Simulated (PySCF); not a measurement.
NiO₂, SMILES [O]=[Ni]=[O], multiplicity 1.

Geometry optimised at B3LYP-D3(BJ)/def2-TZVP. The geometry has at least one imaginary mode, so it is a saddle point at that level. The spin state was assumed, not searched.

These are PBE/def2-TZVPD in PySCF values and carry that method's errors.

The total energy comes out as -1658.37817 hartree. The point group is D∞h. The highest occupied level is -7.32 eV, the lowest empty level is -6.85 eV and the orbital gap is 0.48 eV. The dipole moment is 0.000 e·Å and the quadrupole, principal values (traceless, Buckingham form, about the centre of nuclear charge) comes out as -6.03, 3.01, 3.01 D·Å. The mean static polarisability is 35.3 bohr³ (5.23 Å³) and the polarisability, principal values is 24.0, 24.0, 57.8 bohr³.
